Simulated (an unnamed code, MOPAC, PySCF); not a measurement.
Torsion C1–C2–C3–O4 in C3H4O (SMILES C=CC=O); at each angle all else is relaxed with GFN2-xTB, and the levels are single points there.
Geometry at 180° (charge 0, multiplicity 1):
```xyz
8

C      1.1957     0.0538    -0.0844
C      0.0304    -0.4400     0.3172
C     -1.2465     0.1633    -0.0709
O     -2.3303    -0.2400     0.2621
H      1.2465     0.9259    -0.7174
H      2.1357    -0.3876     0.2005
H     -0.0322    -1.3130     0.9519
H     -1.1403     1.0548    -0.7212
```

On the grid 0° to 180°, 100° is the highest and 180° the lowest point at MP2/CBS(cc-pVTZ, cc-pVQZ) + ΔCCSD(T)/cc-pVTZ.

Rows in 6-31G*, STO-3G carry no dispersion term and start afresh at each structure (6-31G* with six Cartesian d functions). The state that AM1 reach isn't checked.

Codes used: the unnamed code with Gaussian orbitals; MOPAC for AM1 (differences of heats of formation); PySCF for 6-31G* rows, STO-3G rows. Values without a source in brackets are computed.

Question: One of these levels gives 234.6 meV for the energy at 100° less that at 180°. Which?
A. wB97M-V/def2-TZVPP
B. HF/6-31G*
C. HF/STO-3G
D. AM1

Answer: C, HF/STO-3G. The others give 88.5 (AM1), 352.4 (HF/6-31G*), 323.2 (wB97M-V/def2-TZVPP)
